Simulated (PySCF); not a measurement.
Gas-phase reaction: BH + H2 + 2 BCl3 ⇌ 3 BHCl2

Computed with PySCF (xtb for GFN2) and rigid-rotor harmonic-oscillator thermochemistry at 1 bar. † marks an energy on the PBE0/def2-TZVP geometry and frequencies; other levels use their own. 6-31G* has spherical d functions here. All species are closed-shell singlets. The harmonic model lacks anharmonicity and excited electronic states, which grow with temperature; levels with a mode under 35 cm⁻¹ are left out.

```tsv
level	ΔE electronic, kJ	ΔH°(298 K), kJ	ΔS°(298 K), J/K	ΔG°(2000 K), kJ
GFN2-xTB	-593	-567	-83	-369
HF/6-31G*	-436	-407	-76	-219
PBE/def2-SVP	-446	-421	-78	-233
PBE0/def2-QZVP†	-447	-421	-77	-234
r2SCAN/def2-TZVP†	-447	-420	-77	-233
LDA/def2-TZVP†	-476	-450	-77	-263
ωB97M-V/def2-TZVP†	-420	-394	-77	-207
```
ΔH° is lowest at GFN2-xTB and highest at ωB97M-V/def2-TZVP†. No reference value is set beside these.
